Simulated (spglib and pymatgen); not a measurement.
Space group P6/mmm (No. 191); a = 5.021 Å, b = 5.021 Å, c = 12.720 Å, α = 90.00°, β = 90.00°, γ = 120.00°

```
atom  site  symmetry       x       y       z
----  ----  --------  ------  ------  ------
Sm      1a     6/mmm  0.0000  0.0000  0.0000
Sm      1b     6/mmm  0.0000  0.0000  0.5000
Sm      2e       6mm  0.0000  0.0000  0.2594
Co      2c      -6m2  0.3333  0.6667  0.0000
Co      6i       2mm  0.5000  0.5000  0.1533
Co      6i       2mm  0.5000  0.5000  0.3823
B       2d      -6m2  0.3333  0.6667  0.5000
B       4h       3m.  0.3333  0.6667  0.2661
```

**Question.** List all atoms of the conventional cell.

**Answer.** 24 atoms, in fractional coordinates:

```json
[
 {"atom": "Sm", "x": "0.0000", "y": "0.0000", "z": "0.0000"},
 {"atom": "Sm", "x": "0.0000", "y": "0.0000", "z": "0.5000"},
 {"atom": "Sm", "x": "0.0000", "y": "0.0000", "z": "0.2594"},
 {"atom": "Sm", "x": "0.0000", "y": "0.0000", "z": "0.7406"},
 {"atom": "Co", "x": "0.3333", "y": "0.6667", "z": "0.0000"},
 {"atom": "Co", "x": "0.6667", "y": "0.3333", "z": "0.0000"},
 {"atom": "Co", "x": "0.0000", "y": "0.5000", "z": "0.1533"},
 {"atom": "Co", "x": "0.0000", "y": "0.5000", "z": "0.8467"},
 {"atom": "Co", "x": "0.5000", "y": "0.0000", "z": "0.1533"},
 {"atom": "Co", "x": "0.5000", "y": "0.0000", "z": "0.8467"},
 {"atom": "Co", "x": "0.5000", "y": "0.5000", "z": "0.1533"},
 {"atom": "Co", "x": "0.5000", "y": "0.5000", "z": "0.8467"},
 {"atom": "Co", "x": "0.0000", "y": "0.5000", "z": "0.3823"},
 {"atom": "Co", "x": "0.0000", "y": "0.5000", "z": "0.6177"},
 {"atom": "Co", "x": "0.5000", "y": "0.0000", "z": "0.3823"},
 {"atom": "Co", "x": "0.5000", "y": "0.0000", "z": "0.6177"},
 {"atom": "Co", "x": "0.5000", "y": "0.5000", "z": "0.3823"},
 {"atom": "Co", "x": "0.5000", "y": "0.5000", "z": "0.6177"},
 {"atom": "B", "x": "0.3333", "y": "0.6667", "z": "0.5000"},
 {"atom": "B", "x": "0.6667", "y": "0.3333", "z": "0.5000"},
 {"atom": "B", "x": "0.3333", "y": "0.6667", "z": "0.2661"},
 {"atom": "B", "x": "0.3333", "y": "0.6667", "z": "0.7339"},
 {"atom": "B", "x": "0.6667", "y": "0.3333", "z": "0.2661"},
 {"atom": "B", "x": "0.6667", "y": "0.3333", "z": "0.7339"}
]
```

Coordinates from mp-505207 of the Materials Project (computed, not measured). By spglib and pymatgen, symprec 0.01 Å.
